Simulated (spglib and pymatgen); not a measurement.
## LiTmSiO$_{4}$ structure problem

```cif
data_Li4O16Si4Tm4
_chemical_formula_sum 'Li4 Tm4 Si4 O16'
_space_group_name_H-M_alt 'Pnma'
_space_group_IT_number 62
_space_group_name_Hall '-P 2ac 2n'
_cell_length_a 10.84832
_cell_length_b 6.26707
_cell_length_c 4.93886
_cell_angle_alpha 90.000
_cell_angle_beta 90.000
_cell_angle_gamma 90.000
loop_
_atom_site_label
_atom_site_type_symbol
_atom_site_symmetry_multiplicity
_atom_site_Wyckoff_symbol
_atom_site_fract_x
_atom_site_fract_y
_atom_site_fract_z
_atom_site_occupancy
Li1 Li 4 a 0.00000 0.00000 0.00000 1
Tm1 Tm 4 c 0.27681 0.25000 0.01963 1
Si1 Si 4 c 0.08800 0.25000 0.58258 1
O1 O 8 d 0.16301 0.04540 0.72611 1
O2 O 4 c 0.09785 0.25000 0.25461 1
O3 O 4 c 0.05067 0.75000 0.28743 1
```

Problem. Compute the powder pattern for neutron radiation (λ = 1.5401 Å).

Solution. Simulated powder pattern, neutron, λ = 1.5401 Å (kinematic, ideal powder, no thermal factors, coherent scattering alone; the 30 strongest lines at most, above 1 %, up to 2θ = 90°):

```json
[
 {"2θ (°)": "19.73", "d (Å)": "4.495", "I/Imax (%)": "53", "hkl": "(101)"},
 {"2θ (°)": "21.64", "d (Å)": "4.101", "I/Imax (%)": "24", "hkl": "(210)"},
 {"2θ (°)": "24.34", "d (Å)": "3.652", "I/Imax (%)": "30", "hkl": "(111)+(201)"},
 {"2θ (°)": "28.45", "d (Å)": "3.134", "I/Imax (%)": "41", "hkl": "(020)"},
 {"2θ (°)": "32.97", "d (Å)": "2.713", "I/Imax (%)": "18", "hkl": "(220)"},
 {"2θ (°)": "33.85", "d (Å)": "2.645", "I/Imax (%)": "41", "hkl": "(311)"},
 {"2θ (°)": "36.34", "d (Å)": "2.469", "I/Imax (%)": "26", "hkl": "(002)"},
 {"2θ (°)": "37.79", "d (Å)": "2.378", "I/Imax (%)": "100", "hkl": "(221)"},
 {"2θ (°)": "37.80", "d (Å)": "2.377", "I/Imax (%)": "64", "hkl": "(401)"},
 {"2θ (°)": "40.07", "d (Å)": "2.248", "I/Imax (%)": "25", "hkl": "(202)+(112)"},
 {"2θ (°)": "49.88", "d (Å)": "1.826", "I/Imax (%)": "52", "hkl": "(222)"},
 {"2θ (°)": "49.89", "d (Å)": "1.826", "I/Imax (%)": "18", "hkl": "(402)"},
 {"2θ (°)": "50.26", "d (Å)": "1.813", "I/Imax (%)": "18", "hkl": "(231)"},
 {"2θ (°)": "52.11", "d (Å)": "1.753", "I/Imax (%)": "24", "hkl": "(412)"},
 {"2θ (°)": "52.63", "d (Å)": "1.737", "I/Imax (%)": "30", "hkl": "(610)"},
 {"2θ (°)": "53.92", "d (Å)": "1.699", "I/Imax (%)": "18", "hkl": "(331)"},
 {"2θ (°)": "55.46", "d (Å)": "1.655", "I/Imax (%)": "19", "hkl": "(430)"},
 {"2θ (°)": "58.78", "d (Å)": "1.569", "I/Imax (%)": "17", "hkl": "(431)"},
 {"2θ (°)": "58.88", "d (Å)": "1.567", "I/Imax (%)": "34", "hkl": "(040)"},
 {"2θ (°)": "58.91", "d (Å)": "1.566", "I/Imax (%)": "51", "hkl": "(620)"},
 {"2θ (°)": "66.34", "d (Å)": "1.407", "I/Imax (%)": "71", "hkl": "(223)"},
 {"2θ (°)": "66.35", "d (Å)": "1.407", "I/Imax (%)": "28", "hkl": "(403)"},
 {"2θ (°)": "69.45", "d (Å)": "1.352", "I/Imax (%)": "21", "hkl": "(323)"},
 {"2θ (°)": "70.32", "d (Å)": "1.337", "I/Imax (%)": "26", "hkl": "(721)"},
 {"2θ (°)": "71.22", "d (Å)": "1.323", "I/Imax (%)": "23", "hkl": "(622)"},
 {"2θ (°)": "72.12", "d (Å)": "1.308", "I/Imax (%)": "21", "hkl": "(441)"},
 {"2θ (°)": "73.62", "d (Å)": "1.285", "I/Imax (%)": "19", "hkl": "(242)"},
 {"2θ (°)": "82.56", "d (Å)": "1.167", "I/Imax (%)": "29", "hkl": "(433)"},
 {"2θ (°)": "84.77", "d (Å)": "1.142", "I/Imax (%)": "18", "hkl": "(124)"},
 {"2θ (°)": "89.41", "d (Å)": "1.095", "I/Imax (%)": "19", "hkl": "(252)"}
]
```

The structure is the DFT-relaxed one (GGA, GGA+U or r2SCAN) of Materials Project entry mp-15066. Worked out with spglib and pymatgen to 0.01 Å.
